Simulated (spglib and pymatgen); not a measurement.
Space group Pna2₁ (No. 33); a = 8.781 Å, b = 10.221 Å, c = 4.014 Å, α = 90.00°, β = 90.00°, γ = 90.00°

```json
[
 {"atom": "Sb", "site": "4a", "symmetry": "1", "x": "0.1075", "y": "0.1303", "z": "0.2691"},
 {"atom": "S", "site": "4a", "symmetry": "1", "x": "0.3426", "y": "0.4579", "z": "0.2606"},
 {"atom": "Br", "site": "4a", "symmetry": "1", "x": "0.0129", "y": "0.6876", "z": "0.2564"}
]
```

**Question.** Decompose the zone-centre vibrations into irreducible representations and say which are IR or Raman active.

**Answer.** Point group mm2, 12 atoms in the primitive cell, 36 modes. Γ = 9A1 + 9A2 + 9B1 + 9B2. Acoustic: A1 + B1 + B2. IR active: 8A1 + 8B1 + 8B2. Raman active: 8A1 + 9A2 + 8B1 + 8B2. Silent: none. (Labels as in phonopy's character tables, standard setting.)

Structure: Materials Project mp-1103194, relaxed with DFT. Worked out with spglib and pymatgen to 0.01 Å.
